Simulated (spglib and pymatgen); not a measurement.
Simulated powder pattern, Fe Kα, λ = 1.93735 Å (kinematic, ideal powder, no thermal factors, no anomalous dispersion; the 14 strongest lines at most, above 1 %, up to 2θ = 90°):

```json
[
 {"2θ (°)": "18.31", "I/Imax (%)": "31"},
 {"2θ (°)": "18.35", "I/Imax (%)": "29"},
 {"2θ (°)": "30.15", "I/Imax (%)": "18"},
 {"2θ (°)": "35.48", "I/Imax (%)": "34"},
 {"2θ (°)": "35.50", "I/Imax (%)": "100"},
 {"2θ (°)": "35.57", "I/Imax (%)": "69"},
 {"2θ (°)": "37.12", "I/Imax (%)": "52"},
 {"2θ (°)": "37.20", "I/Imax (%)": "51"},
 {"2θ (°)": "57.03", "I/Imax (%)": "20"},
 {"2θ (°)": "57.09", "I/Imax (%)": "14"},
 {"2θ (°)": "57.16", "I/Imax (%)": "27"},
 {"2θ (°)": "62.68", "I/Imax (%)": "50"},
 {"2θ (°)": "75.15", "I/Imax (%)": "23"},
 {"2θ (°)": "75.30", "I/Imax (%)": "16"}
]
```

Task: To which candidate does the pattern belong?
(A) Cs2Zr(WO4)3, C2 (No. 5), a = 12.9119 Å, b = 7.4522 Å, c = 7.5766 Å, α = γ = 90.00°, β = 124.55°
(B) CsSm(WO4)2, C2/c (No. 15), a = 11.0084 Å, b = 10.9042 Å, c = 7.5950 Å, α = γ = 90.00°, β = 129.74°
(C) CsLa(WO4)2, C2/c (No. 15), a = 11.0833 Å, b = 11.0990 Å, c = 7.6999 Å, α = γ = 90.00°, β = 129.85°
(D) CsTaWO6, Imma (No. 74), a = 7.4314 Å, b = 7.4552 Å, c = 10.5442 Å, α = β = γ = 90.00°

Result: D, CsTaWO6, Imma (No. 74), a = 7.4314 Å, b = 7.4552 Å, c = 10.5442 Å, α = β = γ = 90.00°

Other candidates: CsLa(WO4)2, DFT-relaxed, Materials Project mp-1213173; Cs2Zr(WO4)3, DFT-relaxed, Materials Project mp-1226158; CsSm(WO4)2, DFT-relaxed, Materials Project mp-1213147.

Structure: Materials Project mp-1225854, relaxed with DFT. Worked out with spglib and pymatgen to 0.01 Å.
